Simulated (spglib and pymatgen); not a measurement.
Space group Pnma (No. 62); a = 10.5163 Å, b = 6.1453 Å, c = 4.8182 Å, α = 90.00°, β = 90.00°, γ = 90.00°

| atom | site | symmetry | x | y | z |
|---|---|---|---|---|---|
| Mg | 4a | -1 | 0.0000 | 0.0000 | 0.0000 |
| Fe | 4c | .m. | 0.2217 | 0.7500 | 0.4880 |
| Si | 4c | .m. | 0.0935 | 0.2500 | 0.4269 |
| O | 4c | .m. | 0.0871 | 0.2500 | 0.7655 |
| O | 4c | .m. | 0.4509 | 0.2500 | 0.2275 |
| O | 8d | 1 | 0.1620 | 0.0348 | 0.2825 |

Primitive lattice vectors (Å):
```
10.5163   0.0000   0.0000
 0.0000   6.1453   0.0000
 0.0000   0.0000   4.8182
```

Compute the reciprocal basis b1, b2, b3 (a_i·b_j = 2π δ_ij).

rows in 1/Å:
```
0.5975  0.0000  0.0000
0.0000  1.0224  0.0000
0.0000  0.0000  1.3041
```

Zone volume 0.7966 Å⁻³.

Reduce the Γ-centred 4×6×8 Monkhorst–Pack mesh by symmetry and time reversal: how many points are left?

60 of 192.

The structure is the DFT-relaxed one (GGA, GGA+U or r2SCAN) of Materials Project entry mp-1192819. Worked out with spglib and pymatgen to 0.01 Å.
